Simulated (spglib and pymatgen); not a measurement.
YbZnAu in Pnma

```cif
data_Au4Yb4Zn4
_chemical_formula_sum 'Yb4 Zn4 Au4'
_space_group_name_H-M_alt 'Pnma'
_space_group_IT_number 62
_space_group_name_Hall '-P 2ac 2n'
_cell_length_a 7.14008
_cell_length_b 4.35574
_cell_length_c 8.16301
_cell_angle_alpha 90.000
_cell_angle_beta 90.000
_cell_angle_gamma 90.000
loop_
_atom_site_label
_atom_site_type_symbol
_atom_site_symmetry_multiplicity
_atom_site_Wyckoff_symbol
_atom_site_fract_x
_atom_site_fract_y
_atom_site_fract_z
_atom_site_occupancy
Yb1 Yb 4 c 0.02751 0.25000 0.69110 1
Zn1 Zn 4 c 0.15560 0.25000 0.06748 1
Au1 Au 4 c 0.26762 0.25000 0.38532 1
```

Task: Describe the stacking of atomic layers parallel to (010) and the surface mesh of an ideal cut.

Result: Surface mesh 7.140 Å × 8.163 Å, angle 90.0°, area 58.28 Å². The stacking repeats (up to a lateral shift) every 4.356 Å. Layers (atoms within 0.1 Å grouped), per mesh:

```
layer  height (Å)        atoms  gap to next (Å)
-----  ----------  -----------  ---------------
1            0.00  Au2 Yb2 Zn2             2.18
2            2.18  Au2 Yb2 Zn2             2.18
```

Structure: Materials Project mp-13027, relaxed with DFT. By spglib and pymatgen, symprec 0.01 Å.
